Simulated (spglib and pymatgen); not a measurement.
La₂Au: orthorhombic, a = 7.4624 Å, b = 5.1779 Å, c = 9.4886 Å, α = 90.00°, β = 90.00°, γ = 90.00°.

### Question
Compute d for (312) and (122) and their interplanar angle.

### Answer
d(312) = 2.027 Å, d(122) = 2.174 Å, angle between normals 40.4°; both lie in the zone [-2 -4 5].

### Question
Compute d for (3 -2 2) and (102) and their interplanar angle.

### Answer
d(3 -2 2) = 1.678 Å, d(102) = 4.004 Å, angle between normals 48.7°; both lie in the zone [-2 -2 1].

### Question
Compute d for (0 -2 3) and (013) and their interplanar angle.

### Answer
d(0 -2 3) = 2.003 Å, d(013) = 2.699 Å, angle between normals 82.1°; both lie in the zone [-1 0 0].

The structure is the DFT-relaxed one (GGA, GGA+U or r2SCAN) of Materials Project entry mp-1103395. Analysis: spglib and pymatgen, 0.01 Å.
